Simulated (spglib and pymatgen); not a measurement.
BaEr₂CuO₅ in Pnma

Space group Pnma (No. 62); a = 12.1834 Å, b = 5.6719 Å, c = 7.1835 Å, α = β = γ = 90.00°

```
atom  site  symmetry       x       y       z
----  ----  --------  ------  ------  ------
Ba      4c       .m.  0.0965  0.7500  0.0669
Er      4c       .m.  0.2867  0.2500  0.1113
Er      4c       .m.  0.0737  0.2500  0.3959
Cu      4c       .m.  0.1609  0.2500  0.7800
O       8d         1  0.0685  0.0041  0.6590
O       8d         1  0.2278  0.5029  0.3547
O       4c       .m.  0.1002  0.2500  0.0848
```

### Question
List all atoms of the conventional cell.

### Answer
36 atoms, in fractional coordinates:

```tsv
atom	x	y	z
Ba	0.0965	0.7500	0.0669
Ba	0.4035	0.2500	0.5669
Ba	0.5965	0.7500	0.4331
Ba	0.9035	0.2500	0.9331
Er	0.2133	0.7500	0.6113
Er	0.2867	0.2500	0.1113
Er	0.7133	0.7500	0.8887
Er	0.7867	0.2500	0.3887
Er	0.0737	0.2500	0.3959
Er	0.4263	0.7500	0.8959
Er	0.5737	0.2500	0.1041
Er	0.9263	0.7500	0.6041
Cu	0.1609	0.2500	0.7800
Cu	0.3391	0.7500	0.2800
Cu	0.6609	0.2500	0.7200
Cu	0.8391	0.7500	0.2200
O	0.0685	0.0041	0.6590
O	0.0685	0.4959	0.6590
O	0.4315	0.5041	0.1590
O	0.4315	0.9959	0.1590
O	0.5685	0.0041	0.8410
O	0.5685	0.4959	0.8410
O	0.9315	0.5041	0.3410
O	0.9315	0.9959	0.3410
O	0.2278	0.5029	0.3547
O	0.2278	0.9971	0.3547
O	0.2722	0.0029	0.8547
O	0.2722	0.4971	0.8547
O	0.7278	0.5029	0.1453
O	0.7278	0.9971	0.1453
O	0.7722	0.0029	0.6453
O	0.7722	0.4971	0.6453
O	0.1002	0.2500	0.0848
O	0.3998	0.7500	0.5848
O	0.6002	0.2500	0.4152
O	0.8998	0.7500	0.9152
```

Structure: Materials Project mp-505808, relaxed with DFT. (spglib and pymatgen; tolerance 0.01 Å.)
